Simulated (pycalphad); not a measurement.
## Freezing of Ti-Fe alloys with rising Fe

CALPHAD calculation (pycalphad, COST 507 light-alloy database (1999)), 1 atm. These are 1990s assessments: newer ones move some temperatures and phases. Amounts are mole fractions of atoms.

Scheil-Gulliver runs (no diffusion in the solid, steps of 4 K) beside full equilibrium.

```json
[
 {"alloy": "Ti-4.54Fe (at.%)", "liquidus (K)": "1861", "Scheil, half solid (K)": "1809", "Scheil, 80 % solid (K)": "1694", "Scheil, invariant end (K)": "1349", "liquid left at that end": "0.02", "equilibrium solidus (K)": "1728"},
 {"alloy": "Ti-9.08Fe (at.%)", "liquidus (K)": "1769", "Scheil, half solid (K)": "1671", "Scheil, 80 % solid (K)": "1509", "Scheil, invariant end (K)": "1349", "liquid left at that end": "0.06", "equilibrium solidus (K)": "1591"},
 {"alloy": "Ti-18.16Fe (at.%)", "liquidus (K)": "1565", "Scheil, half solid (K)": "1447", "Scheil, 80 % solid (K)": "at the invariant end", "Scheil, invariant end (K)": "1349", "liquid left at that end": "0.23", "equilibrium solidus (K)": "1412"}
]
```
